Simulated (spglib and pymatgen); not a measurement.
Space group I-4 (No. 82); a = 12.5852 Å, b = 12.5852 Å, c = 11.7310 Å, α = 90.00°, β = 90.00°, γ = 90.00°

```csv
atom,site,symmetry,x,y,z
Al,8g,1,0.0732,0.3005,0.0394
Bi,8g,1,0.0565,0.1622,0.3755
Te,8g,1,0.0544,0.1553,0.6357
Cl,8g,1,0.1472,0.3885,0.1774
Cl,8g,1,0.3175,0.2041,0.3969
Cl,8g,1,0.0491,0.1425,0.1123
Cl,8g,1,0.3639,0.0747,0.0174
```

### Question
Which reflections appear in the electron diffraction pattern down [211]?

### Answer
one of each Friedel pair, out to 0.47 1/Å (kinematic intensities, thin crystal, no double diffraction; above 0.5 % of the strongest):

| hkl | g (1/Å) | d (Å) | I (%) |
|---|---|---|---|
| 0 1 -1 | 0.117 | 8.581 | 14 |
| 2 -2 -2 | 0.282 | 3.545 | 0.8 |
| 2 -3 -1 | 0.299 | 3.346 | 14 |
| 2 -1 -3 | 0.311 | 3.211 | 11 |
| 0 3 -3 | 0.350 | 2.860 | 12 |
| 2 -4 0 | 0.355 | 2.814 | 100 |
| 2 -5 1 | 0.436 | 2.292 | 2.9 |
| 0 4 -4 | 0.466 | 2.145 | 1.6 |

The structure is the DFT-relaxed one (GGA, GGA+U or r2SCAN) of Materials Project entry mp-628665. Worked out with spglib and pymatgen to 0.01 Å.
